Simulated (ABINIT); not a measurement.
ABINIT run on BAs (R3m, 2 atoms in the cell): self-consistent single point.

Computed with PBE, PAW (JTH v2.0 PBE PAW) (plane waves; ABINIT 10.0.3).

```
BAs
1.0
    0.00000     2.38283     2.38283
    2.38283     0.00000     2.38283
    2.38283     2.38283     0.00000
B As
1 1
Cartesian
  0.02887   0.02887   0.02887
  1.19141   1.19141   1.19141
```

Reference input (self-consistent single point, DFT, PBE, plane waves, PAW (JTH v2.0 PBE PAW)): pseudos = [B.GGA_PBE-JTH.xml, As.GGA_PBE-JTH.xml]; ecut = 20 Ha; pawecutdg = 40 Ha; occopt = 3; tsmear = 0.02 eV; ngkpt = 5 5 5; nshiftk = 1; shiftk = 0 0 0; potentials = JTH v2.0 PBE PAW; nband = 14; kptopt = 1; nstep = 60. This run's input differs from it in these lines:

```diff
@@ -22,3 +22,3 @@
 kptopt 1
-ngkpt 5 5 5
+ngkpt 9 9 9
 nshiftk 1
```

The program printed (abridged):

```
--- !BeginCycle
solver: {iscf: 17, nstep: 60, nline: 4, wfoptalg: 10, }
tolerances: {tolvrs: 1.00E-12, }
...

     iter   Etot(hartree)      deltaE(h)  residm     nres2
 ETOT  1  -115.59321124314    -1.156E+02 5.908E+01 6.913E+00
 ETOT  2  -116.74004528858    -1.147E+00 3.146E-02 2.768E+00
 ETOT  3  -116.73359617822     6.449E-03 1.157E-02 8.507E-01
 ETOT  4  -116.73174127935     1.855E-03 1.222E-02 2.602E-02
 ETOT  5  -116.73175046808    -9.189E-06 1.780E-04 5.151E-03
   [... 7 lines left out ...]
 ETOT 13  -116.73178379054    -1.533E-10 4.845E-06 1.020E-09
 ETOT 14  -116.73178379063    -8.291E-11 4.313E-06 2.320E-11
 ETOT 15  -116.73178379063    -6.807E-12 3.045E-06 1.779E-12
 ETOT 16  -116.73178379064    -5.642E-12 1.131E-06 1.566E-13
 At SCF step   16       nres2   =  1.57E-13 < tolvrs=  1.00E-12 =>converged.

 Cartesian components of stress tensor (hartree/bohr^3)
  sigma(1 1)= -1.36934251E-04  sigma(3 2)= -4.97577841E-05
  sigma(2 2)= -1.36934251E-04  sigma(3 1)= -4.97577841E-05
  sigma(3 3)= -1.36934251E-04  sigma(2 1)= -4.97577841E-05

 ----iterations are completed or convergence reached----

 reduced coordinates (array xred) for    2 atoms
       0.006057000000      0.006057000000      0.006057000000
       0.250000000000      0.250000000000      0.250000000000
 cartesian forces (eV/Angstrom) at end:
    1     -0.52848522244476    -0.52848522244476    -0.52848522244476
    2      0.52848522244476     0.52848522244476     0.52848522244476
 frms,max,avg= 5.2848522E-01 5.2848522E-01  -1.206E-05 -1.206E-05 -1.206E-05 e/A
   [... lines left out ...]
 Fermi (or HOMO) energy (hartree) =   0.28802   Average Vxc (hartree)=  -0.38466
 Fermi (or HOMO) energy (eV) =   7.83743   Average Vxc (eV)= -10.46703
   [... lines left out ...]
'-kT*entropy'       : -6.41412420939279E-15
total_energy        : -1.16731783777214E+02
total_energy_eV     : -3.17643337702429E+03
...

-Cartesian components of stress tensor (GPa)         [Pressure=  4.0287E+00 GPa]
- sigma(1 1)= -4.02874407E+00  sigma(3 2)= -1.46392430E+00
- sigma(2 2)= -4.02874407E+00  sigma(3 1)= -1.46392430E+00
- sigma(3 3)= -4.02874407E+00  sigma(2 1)= -1.46392430E+00

 Calculation completed.
```

The run converged in 16 iterations. 

The starting cell has typed, rounded lattice constants, without a prior relaxation at this level. Its lattice was rescaled by up to half a per cent. One atom was moved a little off its site on purpose. With a pressure of about 4 GPa the cell is away from its equilibrium volume at this level.

These are the values that this program gave, and no reference: the one-centre exchange-correlation terms come from a truncated expansion.

Cost on one core of a shared machine: roughly 80 s.
